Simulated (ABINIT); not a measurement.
## Input and output of a self-consistent single point for Co (P6_3/mmc, 2 atoms in the cell) (ABINIT)

Method of the run: PBE, norm-conserving pseudopotentials (PseudoDojo nc-sr-05 PBE standard) (plane waves; ABINIT).

The input file:

```
# Co, PseudoDojo nc-sr-05 PBE standard
pp_dirpath "./"
pseudos "Co.upf"
acell 3*1.0 Angstrom
rprim
         1.2549999990   -2.1737237617    0.0000000000
         1.2549999990    2.1737237617    0.0000000000
         0.0000000000    0.0000000000    4.0700000000
natom 2
ntypat 1
znucl 27
typat 1 1
xcart
         1.2549999990    0.7245745872    1.0175000000
         1.2549999990   -0.7245745872    3.0525000000
      Angstrom
ecut 48 Ha
ixc 11
nsppol 2
spinat
      0 0 2
      0 0 2
occopt 3
tsmear 0.136 eV
nband 25
kptopt 1
ngkpt 13 13 7
nshiftk 1
shiftk 0 0 0
nstep 100
tolvrs 1.0e-10
prtwf 0
prtden 0
```

Output, abridged:

```
 Symmetries : space group P6_3/m m c (#194); Bravais hP (primitive hexag.)

 -outvars: echo values of preprocessed input variables --------
            acell      1.8897261329E+00  1.8897261329E+00  1.8897261329E+00 Bohr
             ecut      4.80000000E+01 Hartree
              ixc          11
         kptrlatt       13    0    0      0   13    0      0    0    7
          kptrlen      5.38382975E+01
            natom           2
            nband          25
            ngfft          30      30      48
             nkpt          84
           nspden           2
           nsppol           2
            nstep         100
             nsym          24
           ntypat           1
           occopt           3
            rprim      1.2549999990E+00 -2.1737237617E+00  0.0000000000E+00
                       1.2549999990E+00  2.1737237617E+00  0.0000000000E+00
                       0.0000000000E+00  0.0000000000E+00  4.0700000000E+00
          spgroup         194
           spinat      0.0000000000E+00  0.0000000000E+00  2.0000000000E+00
                       0.0000000000E+00  0.0000000000E+00  2.0000000000E+00
           tolvrs      1.00000000E-10
           tsmear      4.99790825E-03 Hartree
            typat      1  1
             xred      3.3333333333E-01  6.6666666667E-01  2.5000000000E-01
                       6.6666666667E-01  3.3333333333E-01  7.5000000000E-01
            znucl       27.00000

== DATASET  1 ==================================================================

 Exchange-correlation functional for the present dataset will be:
  GGA: Perdew-Burke-Ernzerhof functional - ixc=11
 Citation for XC functional:
  J.P.Perdew, K.Burke, M.Ernzerhof, PRL 77, 3865 (1996)

 Real(R)+Recip(G) space primitive vectors, cartesian coordinates (Bohr,Bohr^-1):
 R(1)=  2.3716063 -4.1077426  0.0000000  G(1)=  0.2108276 -0.1217214  0.0000000
 R(2)=  2.3716063  4.1077426  0.0000000  G(2)=  0.2108276  0.1217214  0.0000000
 R(3)=  0.0000000  0.0000000  7.6911854  G(3)=  0.0000000  0.0000000  0.1300190
 Unit cell volume ucvol=  1.4985426E+02 bohr^3
 Angles (23,13,12)=  9.00000000E+01  9.00000000E+01  1.20000000E+02 degrees

 getcut: wavevector=  0.0000  0.0000  0.0000  ngfft=  30  30  48
         ecut(hartree)=     48.000   => boxcut(ratio)=   2.00107

12 -101130 2 -1 1388                          pspcod,pspxc,lmax,lloc,mmax
     nproj     2     2     2

   1.27473929E+03                                ecore*ucvol(ha*bohr**3)

_setup2: Arith. and geom. avg. npw (full set) are    2380.457    2380.441

--- !BeginCycle
solver: {iscf: 7, nstep: 100, nline: 4, wfoptalg: 0, }
tolerances: {tolvrs: 1.00E-10, }
...

     iter   Etot(hartree)     deltaE(h) residm    vres2    magn
 ETOT  1  -305.81599293138    -3.06E+02 5.04E-01 4.18E+01 2.920
 ETOT  2  -306.04538915054    -2.29E-01 5.37E-02 1.59E+02 3.057
 ETOT  3  -306.07572254753    -3.03E-02 7.24E-03 1.55E+00 3.085
 ETOT  4  -306.07636068371    -6.38E-04 1.26E-02 2.32E-01 3.183
 ETOT  5  -306.07650830424    -1.48E-04 2.82E-03 7.40E-02 3.229
 ETOT  6  -306.07654515591    -3.69E-05 2.41E-03 8.39E-03 3.252
 ETOT  7  -306.07654871568    -3.56E-06 7.80E-04 3.90E-04 3.258
 ETOT  8  -306.07654884045    -1.25E-07 7.04E-04 3.23E-06 3.260
 ETOT  9  -306.07654884088    -4.33E-10 1.03E-03 1.51E-07 3.259
 ETOT 10  -306.07654884090    -2.20E-11 6.02E-04 2.45E-09 3.260
 ETOT 11  -306.07654884090     6.25E-12 6.35E-04 5.68E-11 3.260

 At SCF step   11       vres2   =  5.68E-11 < tolvrs=  1.00E-10 =>converged.

 Cartesian components of stress tensor (hartree/bohr^3)
  sigma(1 1)=  1.40196643E-04  sigma(3 2)=  0.00000000E+00
  sigma(2 2)=  1.40196647E-04  sigma(3 1)=  0.00000000E+00
  sigma(3 3)=  1.28419020E-04  sigma(2 1)=  0.00000000E+00

 Integrated electronic and magnetization densities in atomic spheres:
 Radius=ratsph(iatom), smearing ratsm=  0.0000. Diff(up-dn)=approximate z local magnetic moment.
 Atom    Radius    up_density   dn_density  Total(up+dn)  Diff(up-dn)
    1   2.00000     8.470564     6.750498     15.221062     1.720066
    2   2.00000     8.470564     6.750498     15.221062     1.720066
  Sum:             16.941128    13.500995     30.442124     3.440133
 Total magnetization (from the atomic spheres):             3.440133
 Total magnetization (exact up - dn):                       3.259511

 ----iterations are completed or convergence reached----

 reduced coordinates (array xred) for    2 atoms
       0.333333333333      0.666666666667      0.250000000000
       0.666666666667      0.333333333333      0.750000000000
 cartesian forces (eV/Angstrom) at end:
    1     -0.00000000000000    -0.00000000000000    -0.00000000000000
    2      0.00000000000000     0.00000000000000    -0.00000000000000
 frms,max,avg= 2.3353180E-26 3.5029770E-26   0.000E+00  0.000E+00  0.000E+00 e/A
 length scales=  1.889726132886  1.889726132886  1.889726132886 bohr
              =  1.000000000000  1.000000000000  1.000000000000 angstroms
 Fermi (or HOMO) energy (hartree) =   0.43700   Average Vxc (hartree)=  -0.51527
 Magnetization (Bohr magneton)=  3.25951089E+00
 Total spin up =  1.86297554E+01   Total spin down =  1.53702446E+01
 Eigenvalues (hartree) for nkpt=  84  k points, SPIN UP:
 kpt#   1, nband= 25, wtk=  0.00085, kpt=  0.0000  0.0000  0.0000 (reduced coord)
  -3.09081   -3.08894   -1.74773   -1.73820   -1.73820   -1.73665   -1.73660   -1.73660
   0.11067    0.24845    0.33860    0.33976    0.33976    0.35076    0.35076    0.36327
   0.36327    0.40225    0.40225    0.42999    0.65899    1.23191    1.31961    1.31962
   1.34394
      occupation numbers for kpt#   1
   1.00000    1.00000    1.00000    1.00000    1.00000    1.00000    1.00000    1.00000
   1.00000    1.00000    1.00000    1.00000    1.00000    1.00000    1.00000    1.00000
   1.00000    0.99904    0.99904    0.80248    0.00000    0.00000    0.00000    0.00000
   0.00000
 prteigrs : prtvol=0 or 1, do not print more k-points.

 Eigenvalues (hartree) for nkpt=  84  k points, SPIN DOWN:
 kpt#   1, nband= 25, wtk=  0.00085, kpt=  0.0000  0.0000  0.0000 (reduced coord)
  -3.02540   -3.02343   -1.67875   -1.66882   -1.66882   -1.66712   -1.66712   -1.66684
   0.10775    0.28387    0.40169    0.40338    0.40338    0.41641    0.41641    0.42482
   0.43242    0.43242    0.47582    0.47582    0.69575    1.21967    1.32957    1.32989
   1.33906
      occupation numbers for kpt#   1
   1.00000    1.00000    1.00000    1.00000    1.00000    1.00000    1.00000    1.00000
   1.00000    1.00000    0.99914    0.99880    0.99880    0.98400    0.98400    0.91947
   0.71394    0.71394    0.00042    0.00042    0.00000    0.00000    0.00000    0.00000
   0.00000
 prteigrs : prtvol=0 or 1, do not print more k-points.

--- !EnergyTerms
comment             : Components of total free energy in Hartree
kinetic             :  1.35511541309423E+02
hartree             :  7.60901517254270E+01
xc                  : -5.60618268652619E+01
Ewald energy        : -1.97986759222701E+02
psp_core            :  8.50652693845968E+00
local_psp           : -2.34454984068561E+02
non_local_psp       : -3.76768145483287E+01
internal            : -3.06072164731543E+02
'-kT*entropy'       : -4.38410935474284E-03
total_energy        : -3.06076548840897E+02
total_energy_eV     : -8.32876646105370E+03
band_energy         : -2.64673367469825E+01
...

-Cartesian components of stress tensor (GPa)         [Pressure= -4.0092E+00 GPa]
- sigma(1 1)=  4.12472696E+00  sigma(3 2)=  0.00000000E+00
- sigma(2 2)=  4.12472706E+00  sigma(3 1)=  0.00000000E+00
- sigma(3 3)=  3.77821737E+00  sigma(2 1)=  0.00000000E+00

 Calculation completed.
```

The run converged in 11 iterations.

The starting cell has typed, rounded lattice constants, without a prior relaxation at this level. The magnetic order is the one reached from the typed start; others were not searched systematically. With a pressure of about -4 GPa the cell is away from its equilibrium volume at this level.

Cost on one core of a shared machine: roughly 4 min.
